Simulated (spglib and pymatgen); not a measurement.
Space group Fm-3m (No. 225); a = b = c = 7.976 Å, α = β = γ = 90.00°

```tsv
atom	site	symmetry	x	y	z
Mg	4b	m-3m	0.5000	0.5000	0.5000
Zr	4a	m-3m	0.0000	0.0000	0.0000
F	24e	4m.m	0.0000	0.0000	0.2524
```

The cell is strained by +3 % along [100]; perpendicular directions and fractional coordinates are kept.

Question: Which space group has the crystal after this change?

Answer: Tetragonal, point group 4/mmm (order 16, from 48), Pearson symbol tI16. (No energy is implied.) Sites in one of the equivalent settings:

Space group I4/mmm (No. 139); a = b = 5.640 Å, c = 8.215 Å, α = β = γ = 90.00°

```
atom  site  symmetry       x       y       z
----  ----  --------  ------  ------  ------
Mg      2b     4/mmm  0.0000  0.0000  0.5000
Zr      2a     4/mmm  0.0000  0.0000  0.0000
F       4e       4mm  0.0000  0.0000  0.2524
F       8h      m.2m  0.2524  0.2524  0.0000
```

Coordinates from mp-1025460 of the Materials Project (computed, not measured). Analysis: spglib and pymatgen, 0.01 Å.
